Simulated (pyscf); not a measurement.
Optimised with ωB97X-D3(BJ)/def2-SVP in PySCF.

Task: PBE/def2-TZVP puts the barrier of `[Cl][Ge][Cl]` [singlet] + `[SiH3][SiH2][Cl]` + `[FH]` → `[Cl][GeH]([Cl])[Cl]` + `[F][SiH2][SiH3]` (multi-bond step; singlet surface; Cl–Si, F–H broken, Cl–Ge, Ge–H, F–Si formed) at 0.65 eV and the reaction energy at -1.25 eV, from the separated reactants. What do r²SCAN/def2-TZVP, B3LYP-D3(BJ)/def2-TZVP, ωB97M-D3(BJ)/def2-TZVP give on the same structures?

Result: r²SCAN: ΔE‡ = 0.55 eV, ΔE = -1.60 eV; B3LYP-D3(BJ): ΔE‡ = 0.68 eV, ΔE = -1.32 eV; ωB97M-D3(BJ): ΔE‡ = 0.77 eV, ΔE = -1.41 eV. PBE's barrier lies among them. Its reaction energy lies over all of them, by 0.07 to 0.34 eV. On the reactant side the descent ends in a bound adduct (not fully relaxed), 0.59 eV under the separated species and 1.19 eV under the saddle at ωB97X-D3(BJ)/def2-TZVP. On the product side the descent ends in a complex (not fully relaxed), 0.21 eV under the separated species and 2.42 eV under the saddle at ωB97X-D3(BJ)/def2-TZVP. At ωB97X-D3(BJ)/def2-TZVP the barrier from the zero used here is 0.60 eV. One saddle was located; it need not be the lowest between these sides. Elements up to Kr have no core potential and no relativistic terms here.
